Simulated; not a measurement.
# TlBiO3 (model cell, started as cubic perovskite with Bi in the octahedra): phonons and vibrational spectra

Aim: the phonons of TlBiO3 (model cell, started as cubic perovskite with Bi in the octahedra) at a cell relaxed beforehand at this level. After the zone centre comes a 4×4×4 q mesh on a 8×8×8 k mesh.

Calculated with an electronic-structure code; DFT PBEsol, scalar-relativistic, plane waves, PAW; PAW set soft_1.

The structure was built from a prototype and need not be the compound's stable phase.

**1. Set-up**

Symmetry: Pm-3m, No. 221, cubic system. The conventional cell has a = 4.242 Å, b = 4.242 Å, c = 4.242 Å, α = 90.00°, β = 90.00°, γ = 90.00°. Tl has 12 O at 3.00 Å nearest. Nearest to Bi lie 6 O at 2.12 Å. O has 2 Bi at 2.12 Å nearest. Farther neighbours and most contacts between anions are not listed.

**2. Zone-centre response**

The cell comes from relaxations at this level that are not shown. The zone centre comes first: it holds the modes that light can see, as far as symmetry allows. No field response is asked, since the mesh shows no gap.

File input.yaml:

```yaml
crystal:
  lattice:
    - [4.2417336508, 0.0, 0.0]
    - [0.0, 4.2417336508, 0.0]
    - [0.0, 0.0, 4.2417336508]
  atoms:
    - { symbol: Tl, position: [0.0, 0.0, 0.0] }
    - { symbol: Bi, position: [0.5, 0.5, 0.5] }
    - { symbol: O, position: [0.5, 0.5, 0.0] }
    - { symbol: O, position: [0.5, 0.0, 0.5] }
    - { symbol: O, position: [0.0, 0.5, 0.5] }
kpoints:
  mp_grid: { grid: [8, 8, 8] }
hamiltonian:
  xc: pbesol
  pseudopotentials: { kind: paw, paw: { folder: soft_1 }, xc_functional: pbe }
scf:
  occupations: { method: methfessel_paxton, width: 0.2 }
output:
  eigenvalues: true
phonons:
  method: dfpt
```

Launch:

```console
> dft run input.yaml --threads 4 --pin off --max-ram 16384MiB --backend cpu --events-out ev --progress --plain --runs-dir out
```

Numbers of over 12 decimals in the logs are rounded to 6 here.

Output:

```text
zone centre: on kpoints.mp_grid the ground state, and the responses unless they are solved on pairs of k-points, stand on 125 of the mesh's 512 k-points, reduced under 8 symmetry operations, with k and −k counted as one. Each operation leaves every solved displacement unchanged or reverses it
Engine: dft, aarch64-unknown-linux-gnu
Pseudopotentials: kind: paw
Pseudopotential: Tl, paw, valence charge 13, recommended cutoff 420 eV (normal), soft_1/Tl.paw
Pseudopotential: Bi, paw, valence charge 15, recommended cutoff 420 eV (normal), soft_1/Bi.paw
Pseudopotential: O, paw, valence charge 6, recommended cutoff 420 eV (normal), soft_1/O.paw
Functional definition: PBEsol
  exchange = pbesol_x
  correlation = pbesol_c
Crystal: 5 atoms, lattice volume = 76.319 Å³
Basis set: ecut = 420 eV, 1503 PW (Γ), exchange–correlation on 60×60×60 points (8 copies of the dense FFT grid, shifted against one another)
Bands: 28, of which v1, the nominal top of the filled ones, is band 23 counted from 1 (22 counted from 0)
Symmetry: 48 space group operations
k-points: 125 of 512 (irreducible under 8 space group operations)
Non-local potential: Tl, projectors of the file, l = 0: 2, l = 1: 2, l = 2: 2, l = 3: 1
Non-local potential: Bi, projectors of the file, l = 0: 2, l = 1: 2, l = 2: 2, l = 3: 1
Non-local potential: O, projectors of the file, l = 0: 2, l = 1: 2, l = 2: 1
PAW form: soft (Blöchl's): semilocal exchange-correlation on the pseudo side does not see the compensation charge
PAW frozen core: Tl, regenerated for the run's functional, and the local potential with it (the file was generated under x = pbe(κ = 0.804, μ = 0.219515), c = pbe(β = 0.066725))
PAW frozen core: Bi, regenerated for the run's functional, and the local potential with it (the file was generated under x = pbe(κ = 0.804, μ = 0.219515), c = pbe(β = 0.066725))
PAW frozen core: O, regenerated for the run's functional, and the local potential with it (the file was generated under x = pbe(κ = 0.804, μ = 0.219515), c = pbe(β = 0.066725))
PAW one-centre angular grid: Tl, 590 points (default); XC on 64 Gauss nodes
PAW one-centre angular grid: Bi, 590 points (default); XC on 64 Gauss nodes
PAW one-centre angular grid: O, 110 points (default); XC on 64 Gauss nodes
Initial density: superposition of atomic densities (chi_scale 0.1, normalization cell, long waves kept (reshape's long-wave potential 0.04 eV rms))
Initial wavefunctions: pseudopotential atomic-orbital guess
Functional: x = pbesol(κ = 0.804, μ = 0.123457), c = pbesol(β = 0.046)
SCF iter   1: F=—  HF=-25221.871019 eV  |F-HF|=—  |Δ(HF+E_count)|=         —  Δρ=6.18e-2  dr2=3.42e0  ethr=3.10e-3  ⟨swp⟩=5.6  Hψ=14940  notcnv=0
preconditioner: auto → Kerker (q_TF=auto, 2.508 Å⁻¹)  [metal: Δε(μ)=0.008 eV  Ē_g=15.964 eV  σ=0.200 eV  W_gap=0.03  n_scr=18 (ndim 8)  ℏωp=28.8 eV  f_vac=0.000  D(μ)=2.07/eV (n_scr^D=18)]
SCF iter   2: F=—  HF=-25221.174765 eV  |F-HF|=—  |Δ(HF+E_count)|=   6.96e-1  S|Δr|=    0.00e0  Δρ=3.34e-2  dr2=1.39e0  ethr=3.10e-3  ⟨swp⟩=2.1  Hψ=6840  notcnv=0  defer=105
SCF iter   3: F=—  HF=-25220.727061 eV  |F-HF|=—  |Δ(HF+E_count)|=   4.48e-1  S|Δr|=    0.00e0  Δρ=8.35e-3  dr2=1.51e-1  ethr=3.03e-3  ⟨swp⟩=2.2  Hψ=5888  notcnv=0  defer=105
SCF iter   4: F=—  HF=-25220.670321 eV  |F-HF|=—  |Δ(HF+E_count)|=   5.67e-2  S|Δr|=    0.00e0  Δρ=2.48e-3  dr2=1.15e-2  ethr=3.27e-4  ⟨swp⟩=1.2  Hψ=4536  notcnv=0  defer=92
SCF iter   5: F=—  HF=-25220.667387 eV  |F-HF|=—  |Δ(HF+E_count)|=   2.93e-3  S|Δr|=    0.00e0  Δρ=8.17e-4  dr2=6.38e-4  ethr=2.51e-5  ⟨swp⟩=2.2  Hψ=4999  notcnv=0  defer=92
SCF iter   6: F=—  HF=-25220.667475 eV  |F-HF|=—  |Δ(HF+E_count)|=   8.80e-5  S|Δr|=    0.00e0  Δρ=2.07e-4  dr2=3.33e-5  ethr=1.39e-6  ⟨swp⟩=2.4  Hψ=5137  notcnv=0  defer=92
SCF iter   7: F=—  HF=-25220.667495 eV  |F-HF|=—  |Δ(HF+E_count)|=   1.99e-5  S|Δr|=    0.00e0  Δρ=5.14e-5  dr2=2.26e-6  ethr=7.24e-8  ⟨swp⟩=2.4  Hψ=5590  notcnv=0  defer=92
SCF iter   8: F=—  HF=-25220.667499 eV  |F-HF|=—  |Δ(HF+E_count)|=   3.87e-6  S|Δr|=    0.00e0  Δρ=1.48e-5  dr2=1.97e-7  ethr=4.91e-9  ⟨swp⟩=2.0  Hψ=5130  notcnv=0  defer=95
SCF iter   9: F=—  HF=-25220.667499 eV  |F-HF|=—  |Δ(HF+E_count)|=   1.32e-7  S|Δr|=    0.00e0  Δρ=2.83e-6  dr2=4.26e-9  ethr=4.29e-10  ⟨swp⟩=2.5  Hψ=6025  notcnv=0  defer=95
SCF iter  10: F=—  HF=-25220.667499 eV  |F-HF|=—  |Δ(HF+E_count)|=  3.53e-10  S|Δr|=    0.00e0  Δρ=6.27e-7  dr2=2.99e-10  ethr=9.26e-12  ⟨swp⟩=2.0  Hψ=6159  notcnv=0  defer=95
SCF iter  11: F=-25220.667499 eV  HF=-25220.667499 eV  |F-HF|=1.82e-11  |Δ(HF+E_count)|=  1.02e-10  S|Δr|=    0.00e0  Δρ=1.44e-7  dr2=8.46e-12  ethr=1.00e-12  ⟨swp⟩=9.6  Hψ=20572  notcnv=0
SCF 1 converged in 11 iterations: F = -25220.667499 eV  dr2 = 8.46e-12
  greatest PAW one-centre occupation: 0.993 electrons in one spin orbital (limit 2), on the Bi atom at site 1 (counted from 0), in its partial waves of l = 2
DFPT response loops at Γ: preconditioner auto → Kerker (q_TF=auto, 2.508 Å⁻¹) (partly filled bands, converged f_vac=0.001); β = 1.00, the filter's whole step (`scf.mixing.beta` (0.50) is not read by the response loops under this deck's `scf.mixing.preconditioner`; to damp them name `kerker` or `kerker_dos`, under which they read `scf.mixing.beta`, and type it under 1.00, their step now; both keys bind the ground state too); Broyden in place of MSR1
SCF converged after 11 iterations
Stability not checked: this state was not tested for a lower state beside it, because cold or Methfessel-Paxton smearing, or corrected tetrahedra, fill the levels in a way that the test cannot read (fill_not_monotonic; see scf.lower_state_search)
Free energy (F): -25220.667499 eV
Harris-Foulkes:  -25220.667499 eV  (|F-HF|=1.82e-11)
Internal energy: -25220.665262 eV  (E = F + TS)
E sigma→0 (E₀):  -25220.666939 eV
Entropy (-TS):   -0.002237 eV (-0.447 meV/atom)
Fermi energy:    8.908278 eV
--- Per-component energies (eV) ---
  E_band       = -64.580899
  E_kinetic    = 1020.264359
  E_local      = -2925.656047  (includes V_loc(G=0)·N_el)
  E_nonlocal   = 891.088570
  E_hartree    = 1069.806801
  E_xc         = -543.535742
  E_vxc        = -522.337633  (∫ρ·V_xc dr)
  E_paw        = -21020.151118  (= ΣΔE_a)
  E_vpaw       = -667.556266  (= ΣTr[D̂ρ^β])
  E_aug_tail   = 0.002501  (compensation charges beyond the density's cutoff)
  E_ewald      = -3712.718578
  E_core_change = 0.233991  (= ΣΔE_core)
  E_smearing   = -0.002237  (= −TS)
  E_closure    = 0.000000  (closes the sum)
  Σ components = -25220.667499   (vs F -25220.667499, Δ=0.00e0)
--- Band table (eV; the first three rows and the last of 125) ---
  k-point 0: bands = [... 19 lower, 7.2419, 7.2419, 7.5593, 7.5593, 7.5593, 16.7510, 16.7510, 16.7510, ... 1 higher]
  k-point 1: bands = [... 19 lower, 7.2432, 7.5463, 7.5573, 7.5573, 7.6536, 15.9492, 16.6313, 16.6313, ... 1 higher]
  k-point 2: bands = [... 19 lower, 7.2251, 7.5140, 7.5687, 7.5687, 8.5527, 14.5991, 16.3423, 16.3423, ... 1 higher]
  k-point 124: bands = [... 19 lower, 7.4850, 8.4467, 8.4467, 8.4467, 13.7794, 13.9993, 13.9993, 13.9993, ... 1 higher]
--- Phonons (Γ-DFPT): 4 representative perturbations + reference, on 125 of 512 k-points (Σ response iterations 12) ---
  k mesh reduced under 8 symmetry operations, with k and −k counted as one. Each operation leaves every solved displacement unchanged or reverses it
  ASR residual: 3.159e-5 → 0.000e0 eV/Å²; symmetrization residual: 1.119e-5 eV/Å²
  ASR residual per site (eV/Å²): 3.16e-5 2.61e-6 9.58e-6 9.58e-6 9.58e-6
  Γ frequencies (cm⁻¹): -32.76 -32.76 -32.76 0.00 0.00 0.00 116.84 116.84 116.84 156.32 156.32 156.32 534.25 534.25 534.25
  non-analytic LO–TO correction: not included (Born effective charges unavailable; polar crystals: no LO–TO splitting at Γ)
```

It took 34 s on 4 threads of Arm Neoverse V1, shared host; peak memory 1.1 GiB.

This step gave:

- volume per atom: 15.26 Å³
- gap on the k-mesh: 0 eV
- sum-rule residual before enforcement: 3.16e-5 eV/Å²
- point group: m-3m
- highest optical mode at the zone centre (no LO-TO term): 534.2 cm⁻¹
- lowest optical zone-centre mode: -32.76 cm⁻¹

Patterns of degenerate modes are one choice out of their space. Modes at Γ, with each element's share of the kinetic energy (negative means imaginary):

```csv
mode,frequency (cm⁻¹),symmetry,Tl %,Bi %,O %
1,-32.8,T1u,43,12,46
2,-32.8,T1u,43,12,46
3,-32.8,T1u,43,12,46
4,0.0,acoustic,44,45,10
5,0.0,acoustic,44,45,10
6,0.0,acoustic,44,45,10
7,116.8,T1u,13,39,48
8,116.8,T1u,13,39,48
9,116.8,T1u,13,39,48
10,156.3,T2u,0,0,100
11,156.3,T2u,0,0,100
12,156.3,T2u,0,0,100
13,534.2,T1u,0,4,96
14,534.2,T1u,0,4,96
15,534.2,T1u,0,4,96
```

Displacements in mode 1 (-32.8 cm⁻¹), the largest set to 1:
```
Tl1 -0.22  0.40 -0.11
Bi2  0.12 -0.21  0.06
O3   0.57 -1.00  0.11
O4   0.57 -0.37  0.29
O5   0.21 -1.00  0.29
```

Displacements in mode 11 (156.3 cm⁻¹), the largest set to 1:
```
Tl1  0.00  0.00  0.00
Bi2  0.00  0.00  0.00
O3  -0.02  1.00  0.00
O4   0.02  0.00  0.12
O5   0.00 -1.00 -0.12
```

Before it was imposed, the acoustic sum rule was missed by 3.2e-5 eV/Å². Small misses are needed for a sound result but don't prove that mesh and cutoff are converged. The lowest optical mode is imaginary, 32.8i cm⁻¹, so the energy falls along it.

(Part 1 of 2 ends here.)

[Logs are printed without paths, hosts, clocks, repeated set-up lines and the standing remarks that a program may print on its own settings, such as how far it seeks lower states.]

[Hosts, paths, dates, database ids (printed as entryN), source tags and the programs' standing remarks are cut or masked in the printed files.]
